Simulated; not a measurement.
# Lattice dynamics of SiGe2 (model cell, started as antifluorite)

The cell of SiGe2 (model cell, started as antifluorite) is at rest. What are its phonons? After the zone centre comes a 4×4×4 q mesh on a 12×12×12 k mesh.

Main program and level: unnamed code; DFT PBEsol, scalar-relativistic, plane waves, PAW.

The structure was built from a prototype and need not be the compound's stable phase.

## 1. Set-up

The structure is cubic, space group Fm-3m (No. 225). The conventional cell has a = 6.119 Å, b = 6.119 Å, c = 6.119 Å, α = 90.00°, β = 90.00°, γ = 90.00°. Nearest to Si lie 8 Ge at 2.65 Å. Nearest to Ge lie 4 Si at 2.65 Å. Farther neighbours are not listed.

## 2. Zone-centre response

The cell comes from relaxations at this level that are not shown. The zone centre comes first: it holds the modes that light can see, as far as symmetry allows. No field response is asked, since the mesh shows no gap.

Input file input.yaml:

```yaml
crystal:
  lattice:
    - [0.0, 3.0597254466, 3.0597254466]
    - [3.0597254466, 0.0, 3.0597254466]
    - [3.0597254466, 3.0597254466, 0.0]
  atoms:
    - { symbol: Si, position: [0.0, 0.0, 0.0] }
    - { symbol: Ge, position: [0.25, 0.25, 0.25] }
    - { symbol: Ge, position: [0.75, 0.75, 0.75] }
kpoints:
  mp_grid: { grid: [12, 12, 12] }
hamiltonian:
  xc: pbesol
scf:
  occupations: { method: methfessel_paxton, width: 0.15 }
output:
  eigenvalues: true
phonons:
  method: dfpt
```

Command:

```sh
$ dft run input.yaml --threads 4 --pin off --max-ram 7168MiB --backend cpu --events-out ev --progress --plain --runs-dir out
```

Numbers of over 12 decimals in the logs are rounded to 6 here.

The program printed:

```text
zone centre: on kpoints.mp_grid the ground state, and the responses unless they are solved on pairs of k-points, stand on 163 of the mesh's 1728 k-points, reduced under 8 symmetry operations, with k and −k counted as one. Each operation leaves every solved displacement unchanged or reverses it
Engine: dft, aarch64-unknown-linux-gnu
Pseudopotentials: kind: paw
Pseudopotential: Si, paw, valence charge 4, recommended cutoff 420 eV (normal), Si.paw
Pseudopotential: Ge, paw, valence charge 14, recommended cutoff 420 eV (normal), Ge.paw
Functional definition: PBEsol
  exchange = pbesol_x
  correlation = pbesol_c
Crystal: 3 atoms, lattice volume = 57.290 Å³
Basis set: ecut = 420 eV, 1139 PW (Γ), exchange–correlation on 60×60×60 points (8 copies of the dense FFT grid, shifted against one another)
Bands: 20, of which v1, the nominal top of the filled ones, is band 16 counted from 1 (15 counted from 0)
Symmetry: 48 space group operations
k-points: 163 of 1728 (irreducible under 8 space group operations, time reversal used)
Non-local potential: Si, projectors of the file, l = 0: 2, l = 1: 2, l = 2: 2
Non-local potential: Ge, projectors of the file, l = 0: 2, l = 1: 2, l = 2: 3, l = 3: 1
PAW form: soft (Blöchl's): semilocal exchange-correlation on the pseudo side does not see the compensation charge
PAW frozen core: Si, regenerated for the run's functional, and the local potential with it (the file was generated under x = pbe(κ = 0.804, μ = 0.219515), c = pbe(β = 0.066725))
PAW frozen core: Ge, regenerated for the run's functional, and the local potential with it (the file was generated under x = pbe(κ = 0.804, μ = 0.219515), c = pbe(β = 0.066725))
PAW one-centre angular grid: Si, 110 points (default); XC on 64 Gauss nodes
PAW one-centre angular grid: Ge, 590 points (default); XC on 64 Gauss nodes
Initial density: superposition of atomic densities (neutral atoms: chi_scale 0, normalization atom), corrected by the library's trained network
Initial wavefunctions: pseudopotential atomic-orbital guess
Functional: x = pbesol(κ = 0.804, μ = 0.123457), c = pbesol(β = 0.046)
SCF iter   1: F=—  HF=-9127.467119 eV  |F-HF|=—  |Δ(HF+E_count)|=         —  Δρ=2.75e-3  dr2=8.90e-3  ethr=1.77e-3  ⟨swp⟩=5.0  Hψ=14971  notcnv=0
preconditioner: auto → LDOS  [metal: Δε(μ)=0.007 eV  Ē_g=20.256 eV  σ=0.150 eV  W_gap=0.04  n_scr=14 (ndim 8)  ℏωp=27.8 eV  f_vac=0.014  D(μ)=1.84/eV (n_scr^D=14)  β→1.0]
SCF iter   2: F=—  HF=-9127.464075 eV  |F-HF|=—  |Δ(HF+E_count)|=   3.04e-3  S|Δr|=    0.00e0  Δρ=1.28e-3  dr2=1.04e-3  ethr=2.78e-5  ⟨swp⟩=2.0  Hψ=6945  notcnv=0
SCF iter   3: F=—  HF=-9127.463891 eV  |F-HF|=—  |Δ(HF+E_count)|=   1.84e-4  S|Δr|=    0.00e0  Δρ=1.02e-3  dr2=3.71e-4  ethr=3.27e-6  ⟨swp⟩=2.0  Hψ=5883  notcnv=0
SCF iter   4: F=—  HF=-9127.463371 eV  |F-HF|=—  |Δ(HF+E_count)|=   5.20e-4  S|Δr|=    0.00e0  Δρ=1.05e-4  dr2=5.15e-6  ethr=1.16e-6  ⟨swp⟩=2.0  Hψ=5879  notcnv=0
SCF iter   5: F=—  HF=-9127.463373 eV  |F-HF|=—  |Δ(HF+E_count)|=   1.73e-6  S|Δr|=    0.00e0  Δρ=1.70e-5  dr2=2.58e-7  ethr=1.61e-8  ⟨swp⟩=2.9  Hψ=5993  notcnv=0
SCF iter   6: F=—  HF=-9127.463372 eV  |F-HF|=—  |Δ(HF+E_count)|=   5.64e-7  S|Δr|=    0.00e0  Δρ=2.76e-6  dr2=4.76e-9  ethr=8.07e-10  ⟨swp⟩=2.0  Hψ=5882  notcnv=0
SCF iter   7: F=—  HF=-9127.463372 eV  |F-HF|=—  |Δ(HF+E_count)|=  4.84e-10  S|Δr|=    0.00e0  Δρ=1.92e-7  dr2=1.10e-11  ethr=1.49e-11  ⟨swp⟩=3.0  Hψ=6086  notcnv=0
SCF iter   8: F=-9127.463372 eV  HF=-9127.463372 eV  |F-HF|=1.82e-12  |Δ(HF+E_count)|=  1.82e-12  S|Δr|=    0.00e0  Δρ=2.74e-8  dr2=4.17e-13  ethr=1.00e-12  ⟨swp⟩=5.2  Hψ=12784  notcnv=0
SCF 1 converged in 8 iterations: F = -9127.463372 eV  dr2 = 4.17e-13
  greatest PAW one-centre occupation: 0.998 electrons in one spin orbital (limit 2), on the Ge atom at site 2 (counted from 0), in its partial waves of l = 2
DFPT response loops at Γ: preconditioner auto → Kerker (q_TF=auto, 2.476 Å⁻¹) (partly filled bands, converged f_vac=0.009); β = 1.00, the filter's whole step (`scf.mixing.beta` (0.50) is not read by the response loops under this deck's `scf.mixing.preconditioner`; to damp them name `kerker` or `kerker_dos`, under which they read `scf.mixing.beta`, and type it under 1.00, their step now; both keys bind the ground state too); Broyden in place of MSR1
SCF converged after 8 iterations
Stability not checked: this state was not tested for a lower state beside it, because cold or Methfessel-Paxton smearing, or corrected tetrahedra, fill the levels in a way that the test cannot read (fill_not_monotonic; see scf.lower_state_search)
Free energy (F): -9127.463372 eV
Harris-Foulkes:  -9127.463372 eV  (|F-HF|=1.82e-12)
Internal energy: -9127.460989 eV  (E = F + TS)
E sigma→0 (E₀):  -9127.462776 eV
Entropy (-TS):   -0.002384 eV (-0.795 meV/atom)
Fermi energy:    9.580001 eV
--- Per-component energies (eV) ---
  E_band       = -253.390592
  E_kinetic    = 262.125755
  E_local      = -4780.196638  (includes V_loc(G=0)·N_el)
  E_nonlocal   = 860.057132
  E_hartree    = 2099.272884
  E_xc         = -205.525768
  E_vxc        = -177.197470  (∫ρ·V_xc dr)
  E_paw        = -4450.246098  (= ΣΔE_a)
  E_vpaw       = -616.725913  (= ΣTr[D̂ρ^β])
  E_aug_tail   = 0.000757  (compensation charges beyond the density's cutoff)
  E_ewald      = -2914.816446
  E_core_change = 1.867433  (= ΣΔE_core)
  E_smearing   = -0.002384  (= −TS)
  E_closure    = 0.000000  (closes the sum)
  Σ components = -9127.463372   (vs F -9127.463372, Δ=0.00e0)
--- Band table (eV; the first three rows and the last of 163) ---
  k-point 0: bands = [... 12 lower, 7.8662, 7.8662, 7.8662, 8.4727, 8.4727, 8.4727, 8.5488, 13.6688]
  k-point 1: bands = [... 12 lower, 7.0690, 7.6194, 7.6194, 8.3848, 8.7363, 8.7363, 9.9953, 13.2519]
  k-point 2: bands = [... 12 lower, 6.3076, 7.2729, 7.2729, 8.8574, 9.0633, 9.0633, 11.6231, 12.8757]
  k-point 162: bands = [... 12 lower, 0.6962, 3.9774, 8.5599, 8.5599, 10.9824, 11.8536, 14.2285, 15.5427]
--- Phonons (Γ-DFPT): 2 representative perturbations + reference, on 163 of 1728 k-points (Σ response iterations 6) ---
  k mesh reduced under 8 symmetry operations, with k and −k counted as one. Each operation leaves every solved displacement unchanged or reverses it
  ASR residual: 1.580e-5 → 0.000e0 eV/Å²; symmetrization residual: 1.103e-6 eV/Å²
  ASR residual per site (eV/Å²): 5.57e-6 1.58e-5 1.58e-5
  Γ frequencies (cm⁻¹): 0.00 0.00 0.00 139.02 139.02 139.02 232.30 232.30 232.30
  non-analytic LO–TO correction: not included (Born effective charges unavailable; polar crystals: no LO–TO splitting at Γ)
```

It took 11 s on 4 threads of Arm Neoverse V2, shared host; peak memory 0.87 GiB; 41 s of CPU time.

This step gave:

```yaml
volume_per_atom: 19.10 Å³
gap_on_the_k_mesh: 0 eV
sum_rule_residual_before_enforcement: 1.58e-5 eV/Å²
point_group: m-3m
highest_optical_mode_at_the_zone_centre_no_lo_to_term: 232.3 cm⁻¹
lowest_optical_zone_centre_mode: 139.0 cm⁻¹
```

Patterns of degenerate modes are one choice out of their space. Modes at Γ, with each element's share of the kinetic energy:

```tsv
mode	frequency (cm⁻¹)	symmetry	Si %	Ge %
1	0.0	acoustic	16	84
2	0.0	acoustic	16	84
3	0.0	acoustic	16	84
4	139.0	T2g	0	100
5	139.0	T2g	0	100
6	139.0	T2g	0	100
7	232.3	T1u	84	16
8	232.3	T1u	84	16
9	232.3	T1u	84	16
```

Displacements in mode 5 (139.0 cm⁻¹), the largest set to 1:
```
Si1  0.00  0.00  0.00
Ge2  0.00  0.00 -1.00
Ge3  0.00  0.00  1.00
```

Displacements in mode 9 (232.3 cm⁻¹), the largest set to 1:
```
Si1  0.00 -0.31  1.00
Ge2  0.00  0.06 -0.19
Ge3  0.00  0.06 -0.19
```

Before it was imposed, the acoustic sum rule was missed by 1.6e-5 eV/Å². Small misses are needed for a sound result but don't prove that mesh and cutoff are converged. The lowest optical mode is real, 139 cm⁻¹.

## 3. The dispersion

Stability and thermal properties need the whole zone. Linear response on a 4×4×4 q mesh gives force constants as far as a supercell of that size would.

input.yaml, as its differences from that of step 2:

```diff
@@ -19 +19,8 @@
   method: dfpt
+  qmesh: [4, 4, 4]
+  temperatures: { t_max: 1000, t_step: 50 }
+  qpath:
+    path:
+      - [[0.0, 0.0, 0.0], [0.5, 0.0, 0.5], [0.625, 0.25, 0.625]]
+      - [[0.375, 0.375, 0.75], [0.0, 0.0, 0.0], [0.5, 0.5, 0.5], [0.5, 0.25, 0.75], [0.5, 0.0, 0.5]]
+    npoints: 10
```

The program printed:

```text
Warning: phonons: the dynamical matrix that this run interpolates holds no multipole term above the dipole-dipole one, and a site of this crystal is no centre of inversion, so its interpolated transverse optical and acoustic branches and sound speeds can stay off near Gamma, and the density of states and the thermodynamics with them. What a run solves at a wave vector of phonons.qpoints, Gamma apart, where the deck admits one, is free of this, and under fd what a larger phonons.supercell samples
[...]
Crystal: 3 atoms, lattice volume = 57.290 Å³
Basis set: ecut = 420 eV, 1139 PW (Γ), exchange–correlation on 60×60×60 points (8 copies of the dense FFT grid, shifted against one another)
Bands: 20, of which v1, the nominal top of the filled ones, is band 16 counted from 1 (15 counted from 0)
Symmetry: 48 space group operations
k-points: 72 of 1728
[...]
SCF iter   1: F=—  HF=-9127.467117 eV  |F-HF|=—  |Δ(HF+E_count)|=         —  Δρ=2.75e-3  dr2=8.90e-3  ethr=1.77e-3  ⟨swp⟩=5.0  Hψ=6593  notcnv=0
[...]
SCF iter   8: F=-9127.463372 eV  HF=-9127.463372 eV  |F-HF|=0.00e0  |Δ(HF+E_count)|=  7.28e-12  S|Δr|=    0.00e0  Δρ=2.72e-8  dr2=4.10e-13  ethr=1.00e-12  ⟨swp⟩=5.2  Hψ=5672  notcnv=0
SCF 1 converged in 8 iterations: F = -9127.463372 eV  dr2 = 4.10e-13
[...]
iter 1 solved again at ethr=1.16e-8 eV; its pass at ethr=3.10e-3 eV (dr2=3.71e-6 eV) is discarded
SCF iter   1: F=—  HF=-9127.463372 eV  |F-HF|=—  |Δ(HF+E_count)|=         —  Δρ=4.36e-8  dr2=1.30e-12  ethr=1.16e-8  ⟨swp⟩=3.5  Hψ=11164  notcnv=0
eigensolver tolerance schedule: the retry pair's looser diagonalisation over-reported the residual by 2862215.33 of it (diagonalisation noise at an unbounded share of the residual, at the tolerance the schedule requests for it); recorded, not acted on — ethr = c·dr2/N_el stays at c = 1.0e-1
[...]
SCF iter   2: F=—  HF=-9127.463372 eV  |F-HF|=—  |Δ(HF+E_count)|=   4.98e-7  S|Δr|=    0.00e0  Δρ=2.24e-8  dr2=4.21e-13  ethr=1.00e-12  ⟨swp⟩=5.7  Hψ=6334  notcnv=0
SCF iter   3: F=-9127.463372 eV  HF=-9127.463372 eV  |F-HF|=3.64e-12  |Δ(HF+E_count)|=  1.82e-12  S|Δr|=    0.00e0  Δρ=1.63e-8  dr2=2.18e-13  ethr=1.00e-12  ⟨swp⟩=1.0  Hψ=3173  notcnv=0
SCF 2 converged in 3 iterations: F = -9127.463372 eV  dr2 = 2.18e-13
phonons: the bands overlap, so this run is a metal and interpolates without the dipole-dipole term. If the crystal is really an insulator or semiconductor, its LO-TO splitting is missing
NSCF: frozen V_eff on 72 k-points
[...]
DFPT response loops at q = (0, 0, 0) (fractional): preconditioner auto → Kerker (q_TF=auto, 2.476 Å⁻¹) (partly filled bands, converged f_vac=0.009); β = 1.00, the filter's whole step (`scf.mixing.beta` (0.50) is not read by the response loops under this deck's `scf.mixing.preconditioner`; to damp them name `kerker` or `kerker_dos`, under which they read `scf.mixing.beta`, and type it under 1.00, their step now; both keys bind the ground state too); Broyden in place of MSR1
[...]
SCF converged after 8 iterations
[...]
Free energy (F): -9127.463372 eV
[...]
Internal energy: -9127.460989 eV  (E = F + TS)
E sigma→0 (E₀):  -9127.462776 eV
Entropy (-TS):   -0.002384 eV (-0.795 meV/atom)
Fermi energy:    9.580001 eV
[...]
--- Band table (eV; the first three rows and the last of 72) ---
  k-point 0: bands = [... 12 lower, 7.8662, 7.8662, 7.8662, 8.4727, 8.4727, 8.4727, 8.5488, 13.6688]
  k-point 1: bands = [... 12 lower, 7.0690, 7.6194, 7.6194, 8.3848, 8.7363, 8.7363, 9.9953, 13.2519]
  k-point 2: bands = [... 12 lower, 6.3076, 7.2729, 7.2729, 8.8574, 9.0633, 9.0633, 11.6231, 12.8757]
  k-point 71: bands = [... 12 lower, 0.6962, 3.9774, 8.5599, 8.5599, 10.9824, 11.8536, 14.2285, 15.5427]
--- Phonons (Γ-DFPT): 2 representative perturbations + reference (Σ response iterations 6) ---
  ASR residual: 1.619e-5 → 0.000e0 eV/Å²; symmetrization residual: 1.113e-6 eV/Å²
  ASR residual per site (eV/Å²): 5.42e-6 1.62e-5 1.62e-5
  Γ frequencies (cm⁻¹): 0.00 0.00 0.00 139.02 139.02 139.02 232.30 232.30 232.30
--- Phonons (arbitrary-q DFPT): 8 irreducible q on the 4×4×4 mesh ---
  q = [0.0000, 0.0000, 0.0000] (star 1, of the zone-centre solve; hermiticity 4.77e-7, symmetrization 1.26e-13): -0.00 0.00 0.00 139.02 139.02 139.02 232.30 232.30 232.30
  q = [0.0000, 0.0000, 0.2500] (star 8, 2 solved perturbations on 936 of 1728 k-point pairs; hermiticity 9.70e-7, symmetrization 8.39e-13): 13.03 13.03 58.70 93.58 120.70 120.70 217.12 224.41 224.41
[...]
q = [0.0000, 0.2500, 0.2500] (star 6, 4 solved perturbations in 1608 linear systems a pass and spin channel, the states on 510 of 1728 k-point pairs; hermiticity 1.43e-6, symmetrization 8.11e-13): -30.00 -30.00 73.61 108.72 108.72 111.18 198.27 216.25 216.25
[...]
sum rule: each row above includes the acoustic sum rule's correction from the zone centre's row sums; it moved no ω² by more than (0.25 cm⁻¹)²
  mesh force constants: q→R imaginary residual 5.23e-18; ASR residual 1.619e-5 → 0.000e0 eV/Å²; symmetrization residual 1.332e-15 eV/Å²
  interpolated dispersion: 62 rows × 9 modes
  density of states and harmonic sums: on the 20×20×20 q-mesh, interpolated from the force constants of a 4×4×4 supercell (no non-analytic term)
  largest difference from the sums on the solved wave vectors: F 1.04e-2 eV, S 1.32e-5 and C_V 1.68e-6 eV/K
  zero-point energy: 0.065119 eV/cell   skipped modes (ω ≤ 0): 262, of them read as no rigid motion or as one in doubt: 259 (1.097e0 modes/cell left out, lowest -46.47 cm⁻¹)   left out of the sums: 1.22e-1 of the cell's modes: C_V's classical limit lies that fraction below 3 k_B per atom; for a crystal, a wire or a layer, F and S can be off by more, and a phonons.interpolated_qmesh denser along its periods is the remedy for the sampling
```

Elapsed: 6.1 min, on 4 threads; peak memory 4 GiB.

Numbers from this step:

```yaml
sum_rule_residual_before_enforcement: 1.62e-5 eV/Å²
lowest_frequency_on_the_path: -47.02 cm⁻¹
highest_frequency_on_the_path_or_at_a_solved_wavevector: 232.3 cm⁻¹
lowest_mode_on_the_q_mesh_acoustic_modes_at_gamma_apart: -46.4 cm⁻¹
```

Frequencies (cm⁻¹) solved at each irreducible wavevector; negative means imaginary. Frequencies by wavevector, by row:

```tsv
q in reciprocal lattice units	star	mode 1	mode 2	mode 3	mode 4	mode 5	mode 6	mode 7	mode 8	mode 9
0 0 0	1	0	0	0	139	139	139	232.3	232.3	232.3
0 0 0.25	8	13	13	58.7	93.6	120.7	120.7	217.1	224.4	224.4
0 0 -0.5	4	33.8	33.8	58.1	102.4	111.9	111.9	193.1	219.3	219.3
0 0.25 0.25	6	-30	-30	73.6	108.7	108.7	111.2	198.3	216.2	216.2
0 0.25 -0.5	24	-29.6	33.1	65.6	93.8	100.2	115.8	202.3	221.4	225.1
0 0.25 -0.25	12	-46.4	-9.7	80.1	81.8	115.9	115.9	212.9	219.2	220.2
0 -0.5 -0.5	3	50.1	50.1	80.1	85.1	85.1	118.9	186.4	212.6	212.6
0.25 -0.5 -0.25	6	-27.7	40.7	40.7	66.2	89.3	111.3	216.3	216.3	217.1
```

(Part 1 of 2 ends here.)

[Logs are printed without paths, hosts, clocks, repeated set-up lines and the standing remarks that a program may print on its own settings, such as how far it seeks lower states.]

[Hosts, paths, dates, database ids (printed as entryN), source tags and the programs' standing remarks are cut or masked in the printed files.]
